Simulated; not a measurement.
**O on Al(111): change of the work function**

Wanted: Δφ(θ) for O/Al(111), starting from the bridge site.

Calculated with an electronic-structure code; plane-wave DFT, RPBE, built-in PAW, in the first sound run; inputs show where later runs differ.

**1. Starting point**

The cell holds 4 atoms: 4 Al. Its edges and angles: a = 2.864 Å, b = 2.864 Å, c = 25.015 Å, α = 90.0°, β = 90.0°, γ = 60.0°. Vacuum lies along c.

**2. The clean slab**

The bare slab comes first, as the zero from which every change is counted. The two lowest layers are held at bulk places and the upper ones relax. The dipole correction removes the false field that a one-sided slab makes across the periodic vacuum, so each face gets a flat vacuum level of its own.

Input file input.yaml:

```yaml
crystal:
  lattice:
    - [2.8637824638, 0.0, 0.0]
    - [1.4318912319, 2.4801083646, 0.0]
    - [0.0, 0.0, 25.0148057707]
  atoms:
    - { symbol: Al, position: [0.0, 0.0, 0.3597869231] }
    - { symbol: Al, position: [0.3333333333, 0.3333333333, 0.4532623077] }
    - { symbol: Al, position: [0.6666666667, 0.6666666667, 0.5467376923] }
    - { symbol: Al, position: [0.0, 0.0, 0.6402130769] }
kpoints:
  mp_grid: { grid: [12, 12, 1] }
hamiltonian:
  xc: rpbe
scf:
  occupations: { method: fermi_dirac, width: 0.1 }
  convergence: { dr2_threshold: 1.0e-08 }
efield:
  axis: 3
  dipole_correction: true
  ramp_position: 0.97
  ramp_width: 0.06
relax:
  f_tol: 0.02
  max_steps: 60
  constraints: [{ sites: [0, 1] }]
output:
  write_potential: true
  write_density: true
  volumetric_format: npy
```

Launch:

```bash
> dft run input.yaml --threads 4 --pin off --max-ram 6144MiB --backend cpu --events-out ev --progress --plain --runs-dir out
```

Numbers of over 12 decimals in the logs are rounded to 6 here.

Log:

```text
Engine: dft, aarch64-unknown-linux-gnu
Pseudopotentials: kind: paw
Pseudopotential: Al, paw, valence charge 3, recommended cutoff 420 eV (normal), Al.paw
Functional definition: RPBE
  parameter kappa = 0.804
  parameter beta = 0.066725
  exchange = rpbe_x(kappa = kappa, mu = beta*pi^2/3)
  correlation = pbe_c(beta = beta)
Crystal: 4 atoms, lattice volume = 177.667 Å³
Basis set: ecut = 420 eV, 3467 PW (Γ), exchange–correlation on 40×40×360 points (8 copies of the dense FFT grid, shifted against one another)
Bands: 10, of which v1, the nominal top of the filled ones, is band 6 counted from 1 (5 counted from 0)
Symmetry: 6 space group operations
k-points: 19 of 144 (time reversal used)
Non-local potential: Al, projectors of the file, l = 0: 2, l = 1: 2, l = 2: 1
PAW form: soft (Blöchl's): semilocal exchange-correlation on the pseudo side does not see the compensation charge
PAW frozen core: Al, regenerated for the run's functional, and the local potential with it (the file was generated under x = pbe(κ = 0.804, μ = 0.219515), c = pbe(β = 0.066725))
PAW one-centre angular grid: Al, 110 points (default); XC on 64 Gauss nodes
Initial density: superposition of atomic densities (neutral atoms: chi_scale 0, normalization atom), corrected by the library's trained network
Initial wavefunctions: pseudopotential atomic-orbital guess
Functional: x = rpbe, c = pbe(β = 0.066725)
SCF iter   1: F=—  HF=-2161.117334 eV  |F-HF|=—  |Δ(HF+E_count)|=         —  Δρ=1.72e-3  dr2=3.61e-2  ethr=1.77e-3  p=-0.000 e·Å  D=-1.79e-14 V/Å  ΔV_dip=0.00 eV  dr2_dipole=1.07e-6  V_vac-E_F(+/−)=3.86/3.86 eV  ⟨swp⟩=8.3  Hψ=1728  notcnv=0
efield: sawtooth ramp at fractional position 0.9700 (set: `efield.ramp_position`, or a place that a band, a saddle search or an elastic batch's reference lends), width 0.0600; the density the first Hamiltonian is built on has a dipole p = -0.000 e·Å; the dipole correction subtracts the counter field D = -1.79e-14 V/Å, which shifts the + side's vacuum level by +0.00 eV against the − side's; the planar-averaged density in the ramp window peaks in size at 6.8e-6 e/Å³
preconditioner: auto → LDOS  [metal: Δε(μ)=0.106 eV  Ē_g=6.474 eV  σ=0.100 eV  W_gap=0.25  n_scr=12 (ndim 8)  ℏωp=9.7 eV  f_vac=0.517  D(μ)=1.92/eV (n_scr^D=10)  β→1.0]
SCF iter   2: F=—  HF=-2161.113509 eV  |F-HF|=—  |Δ(HF+E_count)|=   3.82e-3  Δρ=4.40e-4  dr2=4.88e-4  ethr=3.01e-4  p=-0.000 e·Å  D=-2.33e-5 V/Å  ΔV_dip=0.00 eV  dr2_dipole=8.63e-7  V_vac-E_F(+/−)=3.96/3.96 eV  ⟨swp⟩=1.6  Hψ=378  notcnv=0
SCF iter   3: F=—  HF=-2161.113646 eV  |F-HF|=—  |Δ(HF+E_count)|=   1.37e-4  Δρ=1.47e-4  dr2=1.71e-4  ethr=4.07e-6  p=-0.000 e·Å  D=-9.78e-6 V/Å  ΔV_dip=0.00 eV  dr2_dipole=9.39e-10  V_vac-E_F(+/−)=3.97/3.97 eV  ⟨swp⟩=2.6  Hψ=387  notcnv=0
SCF iter   4: F=—  HF=-2161.113642 eV  |F-HF|=—  |Δ(HF+E_count)|=   4.80e-6  Δρ=3.03e-5  dr2=5.44e-6  ethr=1.42e-6  p=-0.000 e·Å  D=-4.61e-6 V/Å  ΔV_dip=0.00 eV  dr2_dipole=1.66e-9  V_vac-E_F(+/−)=3.97/3.97 eV  ⟨swp⟩=2.6  Hψ=308  notcnv=0
SCF iter   5: F=—  HF=-2161.113566 eV  |F-HF|=—  |Δ(HF+E_count)|=   7.58e-5  Δρ=6.95e-6  dr2=1.80e-7  ethr=4.53e-8  p=-0.000 e·Å  D=-1.91e-6 V/Å  ΔV_dip=0.00 eV  dr2_dipole=3.46e-11  V_vac-E_F(+/−)=3.97/3.97 eV  ⟨swp⟩=2.3  Hψ=319  notcnv=0
SCF iter   6: F=—  HF=-2161.113566 eV  |F-HF|=—  |Δ(HF+E_count)|=   2.90e-7  Δρ=1.71e-6  dr2=2.04e-8  ethr=8.33e-11  p=-0.000 e·Å  D=-8.23e-7 V/Å  ΔV_dip=0.00 eV  dr2_dipole=5.17e-13  V_vac-E_F(+/−)=3.97/3.97 eV  ⟨swp⟩=10.1  Hψ=1371  notcnv=0
SCF iter   7: F=-2161.113566 eV  HF=-2161.113566 eV  |F-HF|=1.51e-9  |Δ(HF+E_count)|=   3.52e-8  Δρ=3.71e-7  dr2=1.07e-9  ethr=8.33e-11  p=-0.000 e·Å  D=-1.42e-7 V/Å  ΔV_dip=0.00 eV  dr2_dipole=1.71e-13  V_vac-E_F(+/−)=3.97/3.97 eV  ⟨swp⟩=8.9  Hψ=1195  notcnv=0
SCF 1 converged in 7 iterations: F = -2161.113566 eV  dr2 = 1.07e-9
  greatest PAW one-centre occupation: 0.456 electrons in one spin orbital (limit 2), on the Al atom at site 0 (counted from 0), in its partial waves of l = 0
relax step   1: F+E_penalty+E_count = -2161.11356617 eV  Δ(F+E_penalty+E_count) = +0.000e0 eV  max|allowed force component| = 1.288e-1 eV/Å  Δτ_max = 0.0000 Å  (7 SCF iters, accepted)
Initial density: handed on by an earlier stage of this run
Initial wavefunctions: those handed on with the density
iter 1 solved again at ethr=9.11e-5 eV; its pass at ethr=3.10e-3 eV (dr2=1.09e-2 eV) is discarded
SCF iter   1: F=—  HF=-2161.115882 eV  |F-HF|=—  |Δ(HF+E_count)|=         —  Δρ=6.89e-4  dr2=1.08e-2  ethr=9.11e-5  p=-0.000 e·Å  D=-1.42e-7 V/Å  ΔV_dip=0.00 eV  dr2_dipole=1.94e-3  V_vac-E_F(+/−)=3.97/3.97 eV  ⟨swp⟩=1.2  Hψ=903  notcnv=0
efield: sawtooth ramp at fractional position 0.9700 (set: `efield.ramp_position`, or a place that a band, a saddle search or an elastic batch's reference lends), width 0.0600; the density the first Hamiltonian is built on has a dipole p = -0.000 e·Å; the dipole correction subtracts the counter field D = -1.42e-7 V/Å, which shifts the + side's vacuum level by +0.00 eV against the − side's; the planar-averaged density in the ramp window peaks in size at 1.5e-7 e/Å³
preconditioner: auto → LDOS  [metal: Δε(μ)=0.107 eV  Ē_g=6.449 eV  σ=0.100 eV  W_gap=0.25  n_scr=12 (ndim 8)  ℏωp=9.7 eV  f_vac=0.517  D(μ)=1.94/eV (n_scr^D=10)  β→1.0]
SCF iter   2: F=—  HF=-2161.114862 eV  |F-HF|=—  |Δ(HF+E_count)|=   1.02e-3  Δρ=4.01e-4  dr2=8.16e-4  ethr=9.01e-5  p=-0.000 e·Å  D=-5.36e-5 V/Å  ΔV_dip=0.00 eV  dr2_dipole=1.86e-5  V_vac-E_F(+/−)=3.97/3.97 eV  ⟨swp⟩=2.6  Hψ=288  notcnv=0
SCF iter   3: F=—  HF=-2161.114797 eV  |F-HF|=—  |Δ(HF+E_count)|=   6.56e-5  Δρ=8.35e-5  dr2=1.22e-4  ethr=6.80e-6  p=0.000 e·Å  D=2.93e-4 V/Å  ΔV_dip=-0.01 eV  dr2_dipole=1.75e-5  V_vac-E_F(+/−)=3.96/3.97 eV  ⟨swp⟩=2.3  Hψ=341  notcnv=0
SCF iter   4: F=—  HF=-2161.114783 eV  |F-HF|=—  |Δ(HF+E_count)|=   1.40e-5  Δρ=1.96e-5  dr2=8.51e-6  ethr=1.02e-6  p=0.000 e·Å  D=3.31e-4 V/Å  ΔV_dip=-0.01 eV  dr2_dipole=1.26e-6  V_vac-E_F(+/−)=3.96/3.97 eV  ⟨swp⟩=1.8  Hψ=278  notcnv=0
SCF iter   5: F=—  HF=-2161.114738 eV  |F-HF|=—  |Δ(HF+E_count)|=   4.49e-5  Δρ=3.83e-6  dr2=7.25e-8  ethr=7.09e-8  p=0.000 e·Å  D=3.36e-4 V/Å  ΔV_dip=-0.01 eV  dr2_dipole=3.87e-9  V_vac-E_F(+/−)=3.96/3.97 eV  ⟨swp⟩=2.0  Hψ=269  notcnv=0
SCF iter   6: F=-2161.114738 eV  HF=-2161.114738 eV  |F-HF|=8.70e-9  |Δ(HF+E_count)|=   8.78e-8  Δρ=7.68e-7  dr2=2.35e-9  ethr=8.33e-11  p=0.000 e·Å  D=3.41e-4 V/Å  ΔV_dip=-0.01 eV  dr2_dipole=1.16e-10  V_vac-E_F(+/−)=3.96/3.97 eV  ⟨swp⟩=10.2  Hψ=1378  notcnv=0
SCF 2 converged in 6 iterations: F = -2161.114738 eV  dr2 = 2.35e-9
  greatest PAW one-centre occupation: 0.456 electrons in one spin orbital (limit 2), on the Al atom at site 3 (counted from 0), in its partial waves of l = 0
relax step   2: F+E_penalty+E_count = -2161.11473810 eV  Δ(F+E_penalty+E_count) = -1.172e-3 eV  max|allowed force component| = 5.958e-2 eV/Å  Δτ_max = 0.0311 Å  (6 SCF iters, accepted)
SCF iter   1: F=—  HF=-2161.115231 eV  |F-HF|=—  |Δ(HF+E_count)|=         —  Δρ=2.18e-4  dr2=1.05e-3  ethr=8.73e-5  p=0.000 e·Å  D=3.41e-4 V/Å  ΔV_dip=-0.01 eV  dr2_dipole=1.79e-4  V_vac-E_F(+/−)=3.96/3.97 eV  ⟨swp⟩=3.0  Hψ=664  notcnv=0
efield: sawtooth ramp at fractional position 0.9700 (set: `efield.ramp_position`, or a place that a band, a saddle search or an elastic batch's reference lends), width 0.0600; the density the first Hamiltonian is built on has a dipole p = 0.000 e·Å; the dipole correction subtracts the counter field D = 3.41e-4 V/Å, which shifts the + side's vacuum level by -0.01 eV against the − side's; the planar-averaged density in the ramp window peaks in size at 1.4e-7 e/Å³
preconditioner: auto → LDOS  [metal: Δε(μ)=0.112 eV  Ē_g=6.450 eV  σ=0.100 eV  W_gap=0.26  n_scr=12 (ndim 8)  ℏωp=9.7 eV  f_vac=0.517  D(μ)=1.89/eV (n_scr^D=10)  β→1.0]
SCF iter   2: F=—  HF=-2161.115122 eV  |F-HF|=—  |Δ(HF+E_count)|=   1.09e-4  Δρ=1.31e-4  dr2=8.71e-5  ethr=8.73e-6  p=0.000 e·Å  D=3.59e-4 V/Å  ΔV_dip=-0.01 eV  dr2_dipole=4.89e-7  V_vac-E_F(+/−)=3.96/3.97 eV  ⟨swp⟩=1.8  Hψ=377  notcnv=0
SCF iter   3: F=—  HF=-2161.115064 eV  |F-HF|=—  |Δ(HF+E_count)|=   5.86e-5  Δρ=2.13e-5  dr2=8.88e-6  ethr=7.26e-7  p=0.000 e·Å  D=2.60e-4 V/Å  ΔV_dip=-0.01 eV  dr2_dipole=1.84e-6  V_vac-E_F(+/−)=3.97/3.97 eV  ⟨swp⟩=2.5  Hψ=342  notcnv=0
SCF iter   4: F=—  HF=-2161.115063 eV  |F-HF|=—  |Δ(HF+E_count)|=   2.15e-7  Δρ=4.67e-6  dr2=4.63e-7  ethr=7.40e-8  p=0.000 e·Å  D=2.36e-4 V/Å  ΔV_dip=-0.01 eV  dr2_dipole=8.96e-8  V_vac-E_F(+/−)=3.97/3.97 eV  ⟨swp⟩=1.7  Hψ=261  notcnv=0
SCF iter   5: F=-2161.115064 eV  HF=-2161.115064 eV  |F-HF|=1.27e-8  |Δ(HF+E_count)|=   3.74e-8  Δρ=1.01e-6  dr2=2.08e-9  ethr=8.33e-11  p=0.000 e·Å  D=2.31e-4 V/Å  ΔV_dip=-0.01 eV  dr2_dipole=9.51e-11  V_vac-E_F(+/−)=3.97/3.97 eV  ⟨swp⟩=8.5  Hψ=1424  notcnv=0
SCF 3 converged in 5 iterations: F = -2161.115064 eV  dr2 = 2.08e-9
relax step   3: F+E_penalty+E_count = -2161.11506352 eV  Δ(F+E_penalty+E_count) = -3.254e-4 eV  max|allowed force component| = 8.344e-4 eV/Å  Δτ_max = 0.0093 Å  (5 SCF iters, accepted)
NSCF: frozen V_eff on 19 k-points
the band table was solved once a step of the walk had ended and its energy, with any forces and stress, was formed, with the checks that follow a solve (2053 applications of the Hamiltonian). They found nothing against the state; the energy, forces and stress were not computed again (output.eigenvalues in the input reference)
WARN: The input density's exchange-correlation potential varies sharply where the density is thin. Do not read a vacuum level from v_tot or v_xc, or from such a field of the output density. On a cell that repeats whose density bears no net charge and no dipole along the vacuum's axis use v_es (v_loc + v_h of the components); under efield.dipole_correction with no amplitude use v_es + v_field, which holds any external [...]
SCF converged after 5 iterations
Free energy (F): -2161.115064 eV
Harris-Foulkes:  -2161.115064 eV  (|F-HF|=1.27e-8)
Internal energy: -2161.052705 eV  (E = F + TS)
E sigma→0 (E₀):  -2161.083884 eV
Entropy (-TS):   -0.062358 eV (-15.590 meV/atom)
Fermi energy:    0.550018 eV
Dipole field:    D = 0.000217 V/Å  (p = 0.000213 e·Å, saw-weighted, corrected)
Work function:   Φ+ = 3.9658 eV   Φ− = 3.9713 eV
Levels:          The Fermi level and band energies are counted from a zero that moves with the ramp; work functions are not
--- Per-component energies (eV) ---
  E_band       = -43.297804
  E_kinetic    = 87.157839
  E_local      = -2982.874291  (includes V_loc(G=0)·N_el)
  E_nonlocal   = 40.169008
  E_hartree    = 1469.040824
  E_xc         = -157.134852
  E_vxc        = -112.293217  (∫ρ·V_xc dr)
  E_paw        = -1880.162865  (= ΣΔE_a)
  E_vpaw       = -13.539286  (= ΣTr[D̂ρ^β])
  E_aug_tail   = -0.000006  (compensation charges beyond the density's cutoff)
  E_efield     = 0.000000  (sawtooth field / dipole correction)
  E_vefield    = 0.000012  (∫n·V_field dr)
  E_ewald      = 1262.820683
  E_core_change = -0.069045  (= ΣΔE_core)
  E_smearing   = -0.062358  (= −TS)
  E_closure    = -0.000000  (closes the sum)
  Σ components = -2161.115064   (vs F -2161.115064, Δ=0.00e0)
--- Forces (eV/Å), atoms counted from 1 ---
  atom   1  Al     0.00000000     0.00000000    -0.06534916
  atom   2  Al     0.00000000     0.00000000     0.06493921
  atom   3  Al     0.00000000    -0.00000000    -0.00041305
  atom   4  Al     0.00000000    -0.00000000     0.00083437
  max |Σ_I F_I| component: 1.14e-5 eV/Å
--- Band table (eV; the first three rows and the last of 19) ---
  k-point 0: bands = ["-10.1920", "-9.1335", "-7.5318", "-5.3025", "-2.8505", "0.0533", "2.6128", "3.9582", "4.4131", "5.4041"]
  k-point 1: bands = ["-10.0253", "-8.9677", "-7.3672", "-5.1382", "-2.6937", "0.2091", "2.7683", "4.1222", "4.5786", "5.5663"]
  k-point 2: bands = ["-9.5264", "-8.4714", "-6.8746", "-4.6474", "-2.2241", "0.6703", "3.2148", "4.5963", "5.0570", "5.7627"]
  k-point 18: bands = ["-2.4813", "-2.3917", "-2.3883", "-1.5176", "-1.4970", "-1.3615", "-0.0801", "-0.0779", "0.9655", "2.4590"]
--- Relaxed structure (3 steps of the walk, 3 accepted, 0 SCFs on fresh bases) ---
  F+E_penalty+E_count = -2161.11506352 eV   max|allowed force component| = 8.344e-4 eV/Å
  atoms:
    - { symbol: Al, position: [0.0, 0.0, 0.3597869231] }
    - { symbol: Al, position: [0.333333, 0.333333, 0.453262] }
    - { symbol: Al, position: [0.666667, 0.666667, 0.545867] }
    - { symbol: Al, position: [0, 0, 0.640320] }
```

Elapsed: 3.1 s, on 4 threads of Arm Neoverse V1, shared host; peak memory 0.38 GiB; 11 s of CPU time.

Relaxation path:

```tsv
step	energy less that of the first step (eV)	largest force component (eV/Å)
1	0.0000	0.1288
2	-0.0012	0.0596
3	-0.0015	0.0008
```

The run keeps the 6 symmetry operations that it works with, so distortions that break them were not tested.

The atoms that moved most (Å):

```tsv
atom	dx	dy	dz	length
Al3	0.000	0.000	-0.022	0.022
```

Final coordinates:

```xyz
4
Lattice="2.8638 0.0000 0.0000 1.4319 2.4801 0.0000 0.0000 0.0000 25.0148" Properties=species:S:1:pos:R:3
Al    0.0000    0.0000    9.0000
Al    1.4319    0.8267   11.3383
Al    2.8638    1.6534   13.6548
Al    0.0000    0.0000   16.0175
```

Numbers from this step:

```
energy at zero smearing   : -2161.0839 eV
work function, upper face : 3.966 eV
dipole along the normal   : 2.13e-4 e·Å
```

Running mean over 2.338 Å of the planar mean; the ramp of the sawtooth is left out. Electron's electrostatic potential energy less the Fermi level against z:

```tsv
z (Å)	electron's electrostatic potential energy less the Fermi level (eV)
3.5	3.97
4.0	3.97
4.5	3.97
5.0	3.96
5.5	3.94
6.0	3.87
6.5	3.64
7.0	2.86
7.5	0.947
8.0	-1.41
8.5	-3.51
9.0	-4.44
9.5	-4.59
10.0	-4.62
10.5	-4.64
11.0	-4.65
11.5	-4.66
12.0	-4.71
12.5	-4.73
13.0	-4.71
13.5	-4.65
14.0	-4.60
14.5	-4.54
15.0	-4.52
15.5	-4.52
16.0	-4.44
16.5	-3.56
17.0	-1.49
17.5	0.862
18.0	2.80
18.5	3.62
19.0	3.86
19.5	3.93
20.0	3.96
20.5	3.96
21.0	3.96
21.5	3.97
```

The relaxation took 3 steps and lowered the energy by 0.0015 eV; the largest force on the free atoms ends at 8.3e-4 eV/Å.

The work function of the upper face is 3.97 eV.

(Part 1 of 5 ends here.)

[Logs are printed without paths, hosts, clocks, repeated set-up lines and the standing remarks that a program may print on its own settings, such as how far it seeks lower states.]

[Hosts, paths, dates, database ids (printed as entryN), source tags and the programs' standing remarks are cut or masked in the printed files.]

[Maps of the electrostatic potential energy from the program leave out the sawtooth potential of an applied field or a dipole correction, so their vacuum need not be flat; planar profiles and work functions include it.]
